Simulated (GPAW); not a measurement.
Band structure of GdAg (P1, 2 atoms in the cell).

```yaml
crystal:
  lattice:
    - [3.65400, 0.00000, 0.00000]
    - [0.00000, 3.65400, 0.00000]
    - [0.00000, 0.00000, 3.65400]
  atoms:
    - { symbol: Gd, position: [0.00417, 0.98809, 0.98998], spin: 7.0 }
    - { symbol: Ag, position: [0.49583, 0.51191, 0.51002] }
```
(The spins are starting values, not results.)

Level of theory: LDA (Perdew-Wang 92), GPAW PAW datasets LDA (gpaw-data 1.0.1) (plane waves; GPAW).

Settings: spinpol = true; mode = pw; ecut = 800 eV; xc = LDA; kpts = 5 5 5; mesh shift (steps) = 0 0 0; occupations.name = fermi-dirac; occupations.width = 0.1 eV; nbands = -8; convergence.density = 1e-05 e/electron; convergence.energy = 1e-05 eV/electron; symmetry.symmorphic = false; symmetry.tolerance = 0.0005; maxiter = 120.

The starting cell comes from a database of computed structures (which also holds hypothetical and non-ambient phases and stackings), without a prior relaxation at this level. Its atoms were displaced at random from the sites of space group no. 221. Spin-orbit coupling is off. With one magnetic atom in the cell only a parallel order is possible. With U or open f shells several self-consistent states can exist. The f electrons are in the valence without U or exact exchange, which can misplace them near the Fermi level. Spin-orbit terms, which matter for f shells, are left out.

Levels in eV from the Fermi level, bands 18 to 25 of the first spin channel:
```json
[
 {"point": "Γ", "18": "-4.35", "19": "-4.35", "20": "-4.31", "21": "0.30", "22": "0.32", "23": "4.26", "24": "4.27", "25": "4.28"},
 {"point": "X", "18": "-4.17", "19": "-4.05", "20": "-3.14", "21": "-2.23", "22": "-0.07", "23": "1.38", "24": "1.39", "25": "4.02"},
 {"point": "M", "18": "-4.30", "19": "-4.20", "20": "-2.43", "21": "0.57", "22": "0.75", "23": "0.90", "24": "3.19", "25": "3.20"},
 {"point": "R", "18": "-4.19", "19": "-4.19", "20": "-1.62", "21": "-1.61", "22": "-1.61", "23": "2.04", "24": "5.52", "25": "5.52"}
]
```

Bands cross the Fermi level along this path, so the cell is metallic at this level.

The net moment of the cell came out as 7.12 μB.
